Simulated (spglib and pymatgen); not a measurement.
```cif
data_C4Al2Nb6
_chemical_formula_sum 'Al2 Nb6 C4'
_space_group_name_H-M_alt 'P63/mmc'
_space_group_IT_number 194
_space_group_name_Hall '-P 6c 2c'
_cell_length_a 3.13331
_cell_length_b 3.13331
_cell_length_c 19.20159
_cell_angle_alpha 90.000
_cell_angle_beta 90.000
_cell_angle_gamma 120.000
loop_
_atom_site_label
_atom_site_type_symbol
_atom_site_symmetry_multiplicity
_atom_site_Wyckoff_symbol
_atom_site_fract_x
_atom_site_fract_y
_atom_site_fract_z
_atom_site_occupancy
Al1 Al 2 b 0.00000 0.00000 0.25000 1
Nb1 Nb 4 f 0.66667 0.33333 0.13384 1
Nb2 Nb 2 a 0.00000 0.00000 0.00000 1
C1 C 4 f 0.33333 0.66667 0.06946 1
```

List the strongest reflections for Cu Kα radiation (λ = 1.54184 Å).

Simulated powder pattern, Cu Kα, λ = 1.54184 Å (kinematic, ideal powder, no thermal factors, no anomalous dispersion; the 30 strongest lines at most, above 1 %, up to 2θ = 90°):

```json
[
 {"2θ (°)": "9.21", "d (Å)": "9.601", "I/Imax (%)": "41", "hkl": "(0002)"},
 {"2θ (°)": "18.48", "d (Å)": "4.800", "I/Imax (%)": "10", "hkl": "(0004)"},
 {"2θ (°)": "27.88", "d (Å)": "3.200", "I/Imax (%)": "10", "hkl": "(0006)"},
 {"2θ (°)": "33.35", "d (Å)": "2.687", "I/Imax (%)": "41", "hkl": "(1 0 -1 1)"},
 {"2θ (°)": "34.34", "d (Å)": "2.611", "I/Imax (%)": "15", "hkl": "(1 0 -1 2)"},
 {"2θ (°)": "35.95", "d (Å)": "2.498", "I/Imax (%)": "15", "hkl": "(1 0 -1 3)"},
 {"2θ (°)": "37.47", "d (Å)": "2.400", "I/Imax (%)": "28", "hkl": "(0008)"},
 {"2θ (°)": "38.09", "d (Å)": "2.362", "I/Imax (%)": "100", "hkl": "(1 0 -1 4)"},
 {"2θ (°)": "40.71", "d (Å)": "2.216", "I/Imax (%)": "44", "hkl": "(1 0 -1 5)"},
 {"2θ (°)": "43.74", "d (Å)": "2.070", "I/Imax (%)": "2.9", "hkl": "(1 0 -1 6)"},
 {"2θ (°)": "47.11", "d (Å)": "1.929", "I/Imax (%)": "4.8", "hkl": "(1 0 -1 7)"},
 {"2θ (°)": "50.78", "d (Å)": "1.798", "I/Imax (%)": "1.8", "hkl": "(1 0 -1 8)"},
 {"2θ (°)": "54.73", "d (Å)": "1.677", "I/Imax (%)": "21", "hkl": "(1 0 -1 9)"},
 {"2θ (°)": "58.92", "d (Å)": "1.567", "I/Imax (%)": "8.4", "hkl": "(1 0 -1 10)"},
 {"2θ (°)": "58.95", "d (Å)": "1.567", "I/Imax (%)": "31", "hkl": "(1 1 -2 0)"},
 {"2θ (°)": "59.81", "d (Å)": "1.546", "I/Imax (%)": "1.8", "hkl": "(1 1 -2 2)"},
 {"2θ (°)": "62.35", "d (Å)": "1.489", "I/Imax (%)": "2.1", "hkl": "(1 1 -2 4)"},
 {"2θ (°)": "66.44", "d (Å)": "1.407", "I/Imax (%)": "5.4", "hkl": "(1 1 -2 6)"},
 {"2θ (°)": "68.02", "d (Å)": "1.378", "I/Imax (%)": "14", "hkl": "(1 0 -1 12)"},
 {"2θ (°)": "68.40", "d (Å)": "1.372", "I/Imax (%)": "2.9", "hkl": "(0 0 0 14)"},
 {"2θ (°)": "69.45", "d (Å)": "1.353", "I/Imax (%)": "4.8", "hkl": "(2 0 -2 1)"},
 {"2θ (°)": "70.04", "d (Å)": "1.343", "I/Imax (%)": "1.8", "hkl": "(2 0 -2 2)"},
 {"2θ (°)": "71.02", "d (Å)": "1.327", "I/Imax (%)": "2.2", "hkl": "(2 0 -2 3)"},
 {"2θ (°)": "71.98", "d (Å)": "1.312", "I/Imax (%)": "25", "hkl": "(1 1 -2 8)"},
 {"2θ (°)": "72.38", "d (Å)": "1.306", "I/Imax (%)": "14", "hkl": "(2 0 -2 4)"},
 {"2θ (°)": "72.92", "d (Å)": "1.297", "I/Imax (%)": "7.4", "hkl": "(1 0 -1 13)"},
 {"2θ (°)": "74.12", "d (Å)": "1.279", "I/Imax (%)": "7.0", "hkl": "(2 0 -2 5)"},
 {"2θ (°)": "79.94", "d (Å)": "1.200", "I/Imax (%)": "2.5", "hkl": "(0 0 0 16)"},
 {"2θ (°)": "84.65", "d (Å)": "1.145", "I/Imax (%)": "5.9", "hkl": "(2 0 -2 9)"},
 {"2θ (°)": "88.17", "d (Å)": "1.108", "I/Imax (%)": "2.9", "hkl": "(2 0 -2 10)"}
]
```

Structure: Materials Project mp-996161, relaxed with DFT. Analysis: spglib and pymatgen, 0.01 Å.
